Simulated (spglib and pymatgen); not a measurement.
## Tb4Ga12Pd in Im-3m

Space group Im-3m (No. 229); a = b = c = 8.5793 Å, α = β = γ = 90.00°

| atom | site | symmetry | x | y | z |
|---|---|---|---|---|---|
| Tb | 8c | .-3m | 0.2500 | 0.2500 | 0.2500 |
| Ga | 12e | 4m.m | 0.0000 | 0.0000 | 0.2973 |
| Ga | 12d | -4m.2 | 0.0000 | 0.2500 | 0.5000 |
| Pd | 2a | m-3m | 0.0000 | 0.0000 | 0.0000 |

Problem. Describe the stacking of atomic layers parallel to (110) and the surface mesh of an ideal cut.

Solution. Surface mesh 7.430 Å × 7.430 Å, angle 109.5°, area 52.05 Å². The stacking repeats (up to a lateral shift) every 6.067 Å. Layers (atoms within 0.1 Å grouped), per mesh:

```json
[
 {"layer": "1", "height (Å)": "0.00", "atoms": "Ga2 Pd Tb2", "gap to next (Å)": "1.52"},
 {"layer": "2", "height (Å)": "1.52", "atoms": "Ga2", "gap to next (Å)": "0.29"},
 {"layer": "3", "height (Å)": "1.80", "atoms": "Ga2", "gap to next (Å)": "1.23"},
 {"layer": "4", "height (Å)": "3.03", "atoms": "Ga2 Tb2", "gap to next (Å)": "1.23"},
 {"layer": "5", "height (Å)": "4.26", "atoms": "Ga2", "gap to next (Å)": "0.29"},
 {"layer": "6", "height (Å)": "4.55", "atoms": "Ga2", "gap to next (Å)": "1.52"}
]
```

Structure: Materials Project mp-571331, relaxed with DFT. Analysis: spglib and pymatgen, 0.01 Å.
